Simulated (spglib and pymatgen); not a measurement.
## LuAlFe: a form to analyse

Space group Amm2 (No. 38); a = 8.461 Å, b = 5.300 Å, c = 9.213 Å, α = β = γ = 90.00°

| atom | site | symmetry | x | y | z |
|---|---|---|---|---|---|
| Lu | 4c | .m. | 0.1843 | 0.0000 | 0.6670 |
| Lu | 4c | .m. | 0.3000 | 0.0000 | 0.3370 |
| Al | 2a | mm2 | 0.0000 | 0.0000 | 0.1653 |
| Al | 4e | m.. | 0.5000 | 0.2452 | 0.0818 |
| Al | 2b | mm2 | 0.5000 | 0.5000 | 0.3351 |
| Fe | 4c | .m. | 0.2390 | 0.0000 | 0.9934 |
| Fe | 4d | m.. | 0.0000 | 0.2510 | 0.4207 |

**Question.** Compute the powder pattern for Fe Kα radiation (λ = 1.93735 Å).

**Answer.** Simulated powder pattern, Fe Kα, λ = 1.93735 Å (kinematic, ideal powder, no thermal factors, no anomalous dispersion; the 30 strongest lines at most, above 1 %, up to 2θ = 90°):

```json
[
 {"2θ (°)": "13.15", "I/Imax (%)": "15", "hkl": "(100)"},
 {"2θ (°)": "24.28", "I/Imax (%)": "9.1", "hkl": "(002)"},
 {"2θ (°)": "24.34", "I/Imax (%)": "28", "hkl": "(011)"},
 {"2θ (°)": "26.47", "I/Imax (%)": "46", "hkl": "(200)"},
 {"2θ (°)": "27.71", "I/Imax (%)": "7.0", "hkl": "(102)"},
 {"2θ (°)": "27.76", "I/Imax (%)": "28", "hkl": "(111)"},
 {"2θ (°)": "36.23", "I/Imax (%)": "10", "hkl": "(202)"},
 {"2θ (°)": "36.27", "I/Imax (%)": "17", "hkl": "(211)"},
 {"2θ (°)": "42.76", "I/Imax (%)": "99", "hkl": "(013)"},
 {"2θ (°)": "42.88", "I/Imax (%)": "42", "hkl": "(020)"},
 {"2θ (°)": "47.50", "I/Imax (%)": "52", "hkl": "(302)"},
 {"2θ (°)": "47.53", "I/Imax (%)": "85", "hkl": "(311)"},
 {"2θ (°)": "49.74", "I/Imax (%)": "8.0", "hkl": "(004)"},
 {"2θ (°)": "49.88", "I/Imax (%)": "13", "hkl": "(022)"},
 {"2θ (°)": "51.00", "I/Imax (%)": "100", "hkl": "(213)"},
 {"2θ (°)": "51.10", "I/Imax (%)": "59", "hkl": "(220)"},
 {"2θ (°)": "51.68", "I/Imax (%)": "17", "hkl": "(104)"},
 {"2θ (°)": "51.82", "I/Imax (%)": "34", "hkl": "(122)"},
 {"2θ (°)": "54.51", "I/Imax (%)": "7.4", "hkl": "(400)"},
 {"2θ (°)": "65.78", "I/Imax (%)": "5.9", "hkl": "(304)"},
 {"2θ (°)": "65.89", "I/Imax (%)": "13", "hkl": "(322)"},
 {"2θ (°)": "75.16", "I/Imax (%)": "8.8", "hkl": "(502)"},
 {"2θ (°)": "75.19", "I/Imax (%)": "21", "hkl": "(511)"},
 {"2θ (°)": "78.22", "I/Imax (%)": "8.0", "hkl": "(006)"},
 {"2θ (°)": "78.47", "I/Imax (%)": "19", "hkl": "(033)"},
 {"2θ (°)": "81.69", "I/Imax (%)": "21", "hkl": "(315)"},
 {"2θ (°)": "81.77", "I/Imax (%)": "23", "hkl": "(324)"},
 {"2θ (°)": "81.91", "I/Imax (%)": "20", "hkl": "(331)"},
 {"2θ (°)": "84.31", "I/Imax (%)": "15", "hkl": "(206)"},
 {"2θ (°)": "84.55", "I/Imax (%)": "26", "hkl": "(233)"}
]
```

Structure: Materials Project mp-1222387, relaxed with DFT. By spglib and pymatgen, symprec 0.01 Å.
